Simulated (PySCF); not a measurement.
disilene cation (H4Si2), SMILES [SiH2]=[SiH2] (connectivity only; charge and spin as stated), charge +1, multiplicity 2. Atoms are numbered in the order given.

```xyz
6

Si     0.0000     0.0000    -1.1197
Si     0.0000     0.0000     1.1197
H      0.0000    -1.2711    -1.8570
H      0.0000     1.2711    -1.8570
H      0.0000     1.2711     1.8570
H      0.0000    -1.2711     1.8570
```
Charge +1, spin multiplicity 2.

Coordinates come from a TPSSh-D3(BJ)/def2-TZVP optimisation. The spin state was assumed, not searched.

The numbers are results of PySCF with B3LYP/pcH-1, not measurements.

Unrestricted Kohn–Sham, ⟨S²⟩ = 0.752. Hyperfine tensors hold the contact and dipolar terms, without spin-orbit corrections.

Computed hyperfine couplings:
```
nucleus     A(iso) (MHz)  A(iso) (G)  dipolar principal values (MHz)
----------  ------------  ----------  ------------------------------
29Si no. 1         -59.0       -21.0              -108.8, 51.8, 57.0
29Si no. 2         -59.0       -21.0              -108.8, 51.8, 57.0
1H no. 3           -29.4       -10.5                  -6.8, 0.5, 6.4
1H no. 4           -29.4       -10.5                  -6.8, 0.5, 6.4
1H no. 5           -29.4       -10.5                  -6.8, 0.5, 6.4
1H no. 6           -29.4       -10.5                  -6.8, 0.5, 6.4
```

Question: And the g tensor (effective nuclear charges for spin-orbit coupling, GIAO)? (Estimate from the structure and the level; the computed values follow.)

Answer: principal values 2.0011, 2.0023, 2.0068; isotropic 2.0034.
